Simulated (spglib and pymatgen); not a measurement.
**Bi₄Pb₇Se₁₃ in C2/m**

Space group C2/m (No. 12); a = 14.3034 Å, b = 4.3004 Å, c = 23.9385 Å, α = 90.00°, β = 97.31°, γ = 90.00°

| atom | site | symmetry | x | y | z |
|---|---|---|---|---|---|
| Bi | 4i | m | 0.2485 | 0.0000 | 0.0867 |
| Bi | 4i | m | 0.0615 | 0.0000 | 0.3773 |
| Pb | 2b | 2/m | 0.0000 | 0.5000 | 0.0000 |
| Pb | 4i | m | 0.3535 | 0.0000 | 0.4580 |
| Pb | 4i | m | 0.0108 | 0.0000 | 0.8368 |
| Pb | 4i | m | 0.2326 | 0.0000 | 0.7181 |
| Se | 4i | m | 0.3684 | 0.5000 | 0.0399 |
| Se | 4i | m | 0.6264 | 0.0000 | 0.1181 |
| Se | 4i | m | 0.2922 | 0.0000 | 0.5896 |
| Se | 4i | m | 0.3577 | 0.0000 | 0.1933 |
| Se | 4i | m | 0.4233 | 0.0000 | 0.3475 |
| Se | 2c | 2/m | 0.5000 | 0.5000 | 0.5000 |
| Se | 4i | m | 0.1231 | 0.0000 | 0.2697 |

Question: Expand the sites to the full conventional cell.

Answer: 48 atoms, in fractional coordinates:

```tsv
atom	x	y	z
Bi	0.2485	0.0000	0.0867
Bi	0.2515	0.5000	0.9133
Bi	0.7485	0.5000	0.0867
Bi	0.7515	0.0000	0.9133
Bi	0.0615	0.0000	0.3773
Bi	0.4385	0.5000	0.6227
Bi	0.5615	0.5000	0.3773
Bi	0.9385	0.0000	0.6227
Pb	0.0000	0.5000	0.0000
Pb	0.5000	0.0000	0.0000
Pb	0.1465	0.5000	0.5420
Pb	0.3535	0.0000	0.4580
Pb	0.6465	0.0000	0.5420
Pb	0.8535	0.5000	0.4580
Pb	0.0108	0.0000	0.8368
Pb	0.4892	0.5000	0.1632
Pb	0.5108	0.5000	0.8368
Pb	0.9892	0.0000	0.1632
Pb	0.2326	0.0000	0.7181
Pb	0.2674	0.5000	0.2819
Pb	0.7326	0.5000	0.7181
Pb	0.7674	0.0000	0.2819
Se	0.1316	0.0000	0.9601
Se	0.3684	0.5000	0.0399
Se	0.6316	0.5000	0.9601
Se	0.8684	0.0000	0.0399
Se	0.1264	0.5000	0.1181
Se	0.3736	0.0000	0.8819
Se	0.6264	0.0000	0.1181
Se	0.8736	0.5000	0.8819
Se	0.2078	0.5000	0.4104
Se	0.2922	0.0000	0.5896
Se	0.7078	0.0000	0.4104
Se	0.7922	0.5000	0.5896
Se	0.1423	0.5000	0.8067
Se	0.3577	0.0000	0.1933
Se	0.6423	0.0000	0.8067
Se	0.8577	0.5000	0.1933
Se	0.0767	0.5000	0.6525
Se	0.4233	0.0000	0.3475
Se	0.5767	0.0000	0.6525
Se	0.9233	0.5000	0.3475
Se	0.0000	0.0000	0.5000
Se	0.5000	0.5000	0.5000
Se	0.1231	0.0000	0.2697
Se	0.3769	0.5000	0.7303
Se	0.6231	0.5000	0.2697
Se	0.8769	0.0000	0.7303
```

The structure is the DFT-relaxed one (GGA, GGA+U or r2SCAN) of Materials Project entry mp-1190436. (spglib and pymatgen; tolerance 0.01 Å.)
